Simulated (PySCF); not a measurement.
Gas-phase reaction: ZnF2 + 2 HF ⇌ ZnH2 + 4 F

Energies from PySCF, thermal terms from the rigid-rotor harmonic-oscillator model, ideal gas at 1 bar. † marks an energy on the PBE0/def2-TZVP geometry and frequencies; other levels use their own. MP2 and CCSD(T) freeze the core. Open shells (unrestricted): F (multiplicity 2); the rest are closed-shell singlets. Spin-orbit splitting is ignored; it lowers the true energy and changes the entropy of F. B3LYP is the form with VWN-RPA correlation. Zn: all electrons, no relativistic terms. ZnH2: computed as isolated molecules; such fragments, hydroxides, amides, oligomers or adducts are transient or little studied in the gas. MP2 isn't extrapolated to the basis-set limit. CCSD(T) isn't extrapolated to the basis-set limit.

```json
[
 {"level": "B3LYP/def2-TZVP†", "ΔH°(298 K), kJ": "1449"},
 {"level": "CCSD(T)/def2-TZVPP†", "ΔH°(298 K), kJ": "?"},
 {"level": "MP2/def2-SVP†", "ΔH°(298 K), kJ": "?"},
 {"level": "PBE/def2-SVP", "ΔH°(298 K), kJ": "?"},
 {"level": "PBE0/def2-QZVP†", "ΔH°(298 K), kJ": "1477"},
 {"level": "PBE0/def2-SVP†", "ΔH°(298 K), kJ": "1408"},
 {"level": "r2SCAN/def2-TZVP†", "ΔH°(298 K), kJ": "?"},
 {"level": "ωB97M-V/def2-TZVP†", "ΔH°(298 K), kJ": "1467"}
]
```

Q: Some entries are withheld; supply them.

A: 
- CCSD(T)/def2-TZVPP†, ΔH°(298 K), kJ: 1460
- MP2/def2-SVP†, ΔH°(298 K), kJ: 1470
- PBE/def2-SVP, ΔH°(298 K), kJ: 1499
- r2SCAN/def2-TZVP†, ΔH°(298 K), kJ: 1467
